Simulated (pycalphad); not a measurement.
All values are pycalphad results on the COST 507 light-alloy database (1999) (1 atm), not direct measurements. These are 1990s assessments: newer ones move some temperatures and phases. Phase fractions are per mole of atoms.

Problem. Give the equilibrium state of Mg-2.051Cu-25.74Zn (wt.%) at 297 °C.

Solution. 
```
T = 570.00 K, P = 101325 Pa, N = 1 mol of atoms
G = -24174 J/mol, H = 4938 J/mol, S = 51.07 J/(mol K)  (SER reference)
chemical potentials (J/mol): Mg -21239, Cu -69784, Zn -42580
phase             fraction      x(Mg)      x(Cu)      x(Zn)
HCP_A3              0.7887     0.9803   4.91e-07     0.0197
MGZN                0.2113     0.4800     0.0450     0.4750
```

Problem. Give the equilibrium state of Mg-2.051Cu-25.74Zn (wt.%) at 517 °C.

Solution. liquid, fraction 0.814, with 2.4 Cu, 29.9 Zn wt.%; hcp, fraction 0.186, with 0.01 Cu, 3.3 Zn wt.%.

Database names, with the compositions (at.%) that they take in these runs: MGZN: Mg 48 Zn 47 Cu 4. HCP_A3 is hcp.
